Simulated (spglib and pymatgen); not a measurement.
Simulated powder pattern, Cu Kα1, λ = 1.54056 Å (kinematic, ideal powder, no thermal factors, no anomalous dispersion; the 14 strongest lines at most, above 1 %, up to 2θ = 90°):

```
2θ (°)  I/Imax (%)
------  ----------
13.82           20
22.65           29
26.63          9.7
27.84          100
32.25           97
39.78           14
46.26           70
54.85           43
57.51           24
62.62          7.0
67.49           11
74.51           17
76.79           31
85.74           24
```

Question: Which structure gives this pattern?
A. Cs2LiNdBr6, Fm-3m (No. 225), a = b = c = 11.3712 Å, α = β = γ = 90.00°
B. Cs2LiInBr6, Fm-3m (No. 225), a = b = c = 11.0928 Å, α = β = γ = 90.00°
C. Cs2KInBr6, Fm-3m (No. 225), a = b = c = 11.7725 Å, α = β = γ = 90.00°
D. Cs2LiPrBr6, Fm-3m (No. 225), a = b = c = 11.3996 Å, α = β = γ = 90.00°

Answer: B, Cs2LiInBr6, Fm-3m (No. 225), a = b = c = 11.0928 Å, α = β = γ = 90.00°

Other candidates: Cs2LiPrBr6, DFT-relaxed, Materials Project mp-1111839; Cs2LiNdBr6, DFT-relaxed, Materials Project mp-1111845; Cs2KInBr6, DFT-relaxed, Materials Project mp-1113046.

Structure: Materials Project mp-989405, relaxed with DFT. (spglib and pymatgen; tolerance 0.01 Å.)
